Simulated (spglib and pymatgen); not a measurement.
Film: Ce3SnN, Pm-3m (No. 221), a = b = c = 4.9733 Å, α = β = γ = 90.00°.

Substrate: Si, Fd-3m, origin choice 1 (No. 227), a = b = c = 5.4437 Å, α = β = γ = 90.00°; face (001).

Task: Find a small coincidence cell for low-index faces of Ce3SnN on Si (001), and its misfit.

Result: This is not unique; one that fits is lattice matching after Zur and McGill, cells up to 250 Å², about 3 % in length and 1 % in angle, strain as put on the film; geometry alone, chemistry at the interface ignored.

```json
[
 {"film face": "(001)", "film meshes": "5", "substrate meshes": "8", "area (Å²)": "118.5", "side 1 (Å)": "10.89", "side 2 (Å)": "10.89", "angle (°)": "90.0", "strain 1 (%)": "-2.1", "strain 2 (%)": "-2.1"},
 {"film face": "(110)", "film meshes": "none", "substrate meshes": "–", "area (Å²)": "–", "side 1 (Å)": "–", "side 2 (Å)": "–", "angle (°)": "–", "strain 1 (%)": "–", "strain 2 (%)": "–"},
 {"film face": "(111)", "film meshes": "none", "substrate meshes": "–", "area (Å²)": "–", "side 1 (Å)": "–", "side 2 (Å)": "–", "angle (°)": "–", "strain 1 (%)": "–", "strain 2 (%)": "–"},
 {"film face": "(211)", "film meshes": "none", "substrate meshes": "–", "area (Å²)": "–", "side 1 (Å)": "–", "side 2 (Å)": "–", "angle (°)": "–", "strain 1 (%)": "–", "strain 2 (%)": "–"}
]
```

Si: Structure: Materials Project mp-149, relaxed with DFT.

Structure: Materials Project mp-1206922, relaxed with DFT. Worked out with spglib and pymatgen to 0.01 Å.
